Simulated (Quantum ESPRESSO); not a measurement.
Input and output of a self-consistent single point for GeTe (R3m, 2 atoms in the cell) (Quantum ESPRESSO).

Level of theory: LDA (PZ), PSlibrary ultrasoft (LDA) pseudopotentials (plane waves; Quantum ESPRESSO 7.5).

```xyz
2
Lattice="2.0652 -1.1923 3.6275 0.0000 2.3847 3.6275 -2.0652 -1.1923 3.6275" Properties=species:S:1:pos:R:3 pbc="T T T"
Ge     0.0000     0.0000    10.7980
Te     0.0000     0.0000     5.7544
```

Reference input (self-consistent single point, DFT, LDA (PZ), plane waves, PSlibrary ultrasoft (LDA) pseudopotentials): ecutwfc = 40 Ry; ecutrho = 240 Ry; occupations = smearing; smearing = fd; degauss = 0.000734986 Ry; potentials = {Ge: Ge.pz-n-rrkjus_psl.1.0.0.UPF, Te: Te.pz-n-rrkjus_psl.1.0.0.UPF}; K_POINTS = automatic 5 5 5 0 0 0; conv_thr = 1e-10 Ry; mixing_beta = 0.3. This run's input differs from it in these lines:

```diff
@@ -15,4 +15,4 @@
     ntyp = 2,
-    ecutwfc = 40,
-    ecutrho = 240,
+    ecutwfc = 28,
+    ecutrho = 168,
     occupations = 'smearing',
```

Log, with long lists cut:

```
     Self-consistent Calculation

     iteration #  1     ecut=    28.00 Ry     beta= 0.30

---- Real-time Memory Report at c_bands before calling an iterative solver
            87 MiB given to the printing process from OS
            20 MiB allocation reported by mallinfo(arena+hblkhd)
------------------

     Threshold (ethr) on eigenvalues was too large:
     Diagonalizing with lowered threshold

---- Real-time Memory Report at c_bands before calling an iterative solver
            99 MiB given to the printing process from OS
            30 MiB allocation reported by mallinfo(arena+hblkhd)
------------------

   [... lines left out ...]

---- Real-time Memory Report at c_bands before calling an iterative solver
           102 MiB given to the printing process from OS
            34 MiB allocation reported by mallinfo(arena+hblkhd)
------------------

     total energy              =     -40.52403300 Ry
     estimated scf accuracy    <          2.6E-09 Ry

     iteration # 11     ecut=    28.00 Ry     beta= 0.30

---- Real-time Memory Report at c_bands before calling an iterative solver
           102 MiB given to the printing process from OS
            34 MiB allocation reported by mallinfo(arena+hblkhd)
------------------
     End of self-consistent calculation

     the Fermi energy is     6.4695 ev

!    total energy              =     -40.52403300 Ry
     estimated scf accuracy    <          3.5E-11 Ry
     smearing contrib. (-TS)   =      -0.00000000 Ry
     internal energy E=F+TS    =     -40.52403300 Ry

     convergence has been achieved in  11 iterations

     Forces acting on atoms (cartesian axes, Ry/au):

     atom    1 type  1   force =     0.00000000    0.00000000    0.00626703
     atom    2 type  2   force =     0.00000000    0.00000000   -0.00626703

     Total force =     0.008863     Total SCF correction =     0.000001

          total   stress  (Ry/bohr**3)                   (kbar)     P=       -9.43
  -0.00003822   0.00000000   0.00000000           -5.62        0.00        0.00
   0.00000000  -0.00003822  -0.00000000            0.00       -5.62       -0.00
   0.00000000  -0.00000000  -0.00011579            0.00       -0.00      -17.03

   JOB DONE.
```

The run converged in 11 iterations. Against the reference run the free energy goes up by 2.0 meV/atom, the pressure moves little (-0.90 to -0.94 GPa), the largest force hardly changes (0.160 to 0.161 eV/Å) and the gap on the mesh hardly changes (0.710 to 0.709 eV).

The starting cell comes from a database of computed structures (which also holds hypothetical and non-ambient phases and stackings), without a prior relaxation at this level. Its lattice was rescaled by a random factor within 2.5 % of one. Spin-orbit coupling is off. At the lowered cutoff the pressure carries the error of an incomplete plane-wave basis.
